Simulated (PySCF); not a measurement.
Gas-phase reaction: 2 BH2 + 4 H + N2 → 2 H2BNH2

Energies from PySCF, thermal terms from the rigid-rotor harmonic-oscillator model, ideal gas at 1 bar. S°(298 K) at PBE0/def2-TZVP differs from the NASA 1993 table for BH2 (+14 J/mol/K); whether the harmonic model or the table's entry is off was not settled. † marks an energy on the PBE0/def2-TZVP geometry and frequencies; other levels use their own. CCSD(T) freezes the core. Open shells (unrestricted): BH2 (multiplicity 2), H (multiplicity 2); the rest are closed-shell singlets. B3LYP is the form with VWN-RPA correlation. H2BNH2: computed as isolated molecules; such fragments, hydroxides, amides, oligomers or adducts are transient or little studied in the gas. CCSD(T) isn't extrapolated to the basis-set limit; its ΔH°(298 K) is -1607.3 kJ in def2-SVP and -1654.7 kJ in def2-TZVPP. The harmonic model lacks anharmonicity and excited electronic states, which grow with temperature; levels with a mode under 35 cm⁻¹ are left out.

ΔH° and ΔS° at 298 K: B3LYP/def2-TZVP† -1679 kJ, -582 J/K; CCSD(T)/def2-SVP† -1607 kJ, -582 J/K; CCSD(T)/def2-TZVPP† -1655 kJ, -582 J/K; M06-2X/def2-TZVP† -1675 kJ, -582 J/K; PBE/def2-SVP -1681 kJ, -582 J/K.

**Question.** With the heat capacities included, give log10 K (1 bar) at 800, 1200, 1400, 1600, 1800 K from B3LYP/def2-TZVP†, CCSD(T)/def2-SVP†, CCSD(T)/def2-TZVPP†, M06-2X/def2-TZVP†, PBE/def2-SVP.

**Answer.** 
```csv
T (K),B3LYP/def2-TZVP†,CCSD(T)/def2-SVP†,CCSD(T)/def2-TZVPP†,M06-2X/def2-TZVP†,PBE/def2-SVP
800,78.0,73.3,76.4,77.7,78.2
1200,40.8,37.7,39.7,40.6,41.0
1400,30.2,27.5,29.3,30.0,30.3
1600,22.2,19.8,21.4,22.0,22.3
1800,16.0,13.9,15.3,15.8,16.1
```
